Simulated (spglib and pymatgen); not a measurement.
This cell was written in a non-standard basis with a shifted origin.

```
LiMnVF6
1.0
   -4.32624     7.49328     0.00000
    0.00000     0.00000    -4.60944
   -8.65249     0.00000     0.00000
F Li Mn V
18 3 3 3
Direct
  0.91476   0.99094   0.88517
  0.80537   0.50645   0.43891
  0.79824   0.50645   0.78024
  0.13480   0.47670   0.10521
  0.13034   0.47670   0.77738
  0.55401   0.96210   0.88795
  0.60056   0.96210   0.52888
  0.80251   0.47670   0.10967
  0.46404   0.50645   0.77311
  0.91308   0.96210   0.57543
  0.24259   0.99094   0.88963
  0.49109   0.50554   0.41941
  0.23973   0.96119   0.22173
  0.91030   0.99094   0.21746
  0.13202   0.50554   0.46596
  0.58106   0.96119   0.21460
  0.44454   0.50554   0.10689
  0.24686   0.96119   0.55593
  0.35588   0.74380   0.33075
  0.68922   0.72384   0.66408
  0.02255   0.23382   0.99742
  0.37640   0.23382   0.64357
  0.02255   0.23382   0.35127
  0.66870   0.23382   0.99742
  0.33692   0.73382   0.99742
  0.02255   0.73382   0.68305
  0.70818   0.73382   0.31179
```

**Question.** Reduce this cell to its standard setting and name the space group.

**Answer.** Trigonal, point group 32, Pearson symbol hP27; the primitive cell holds 27 atoms. Sites, in one of the equivalent choices of origin:

Space group P321 (No. 150); a = b = 8.6525 Å, c = 4.6094 Å, α = β = 90.00°, γ = 120.00°

```csv
atom,site,symmetry,x,y,z
Li,1a,32.,0.0000,0.0000,0.0000
Li,2d,3..,0.6667,0.3333,0.4900
Mn,3e,.2.,0.0000,0.6461,0.0000
V,3f,.2.,0.6856,0.6856,0.5000
F,6g,1,0.1095,0.5315,0.2717
F,6g,1,0.4415,0.2243,0.2726
F,6g,1,0.1078,0.2200,0.2429
```

Coordinates from mp-1193542 of the Materials Project (computed, not measured). By spglib and pymatgen, symprec 0.01 Å.
